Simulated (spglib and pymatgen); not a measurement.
Simulated powder pattern, Cu Kα1, λ = 1.54056 Å (kinematic, ideal powder, no thermal factors, no anomalous dispersion; the 14 strongest lines at most, above 1 %, up to 2θ = 90°):

```tsv
2θ (°)	I/Imax (%)
10.96	41
27.80	27
31.33	42
33.29	100
36.34	41
46.36	11
50.10	14
55.77	41
57.03	15
66.52	9.3
68.40	9.2
69.52	17
83.87	14
85.62	16
```

Q: Which structure gives this pattern?
A) Sm4MgIr, F-43m (No. 216), a = b = c = 13.9746 Å, α = β = γ = 90.00°
B) Sm3IrO7, Cmcm (No. 63), a = 10.7883 Å, b = 7.3691 Å, c = 7.4662 Å, α = β = γ = 90.00°
C) Sm4MgRu, F-43m (No. 216), a = b = c = 13.9260 Å, α = β = γ = 90.00°

A: A, Sm4MgIr, F-43m (No. 216), a = b = c = 13.9746 Å, α = β = γ = 90.00°

Other candidates: Sm4MgRu, DFT-relaxed, Materials Project mp-1208945; Sm3IrO7, DFT-relaxed, Materials Project mp-15326.

Structure: Materials Project mp-1208958, relaxed with DFT. (spglib and pymatgen; tolerance 0.01 Å.)
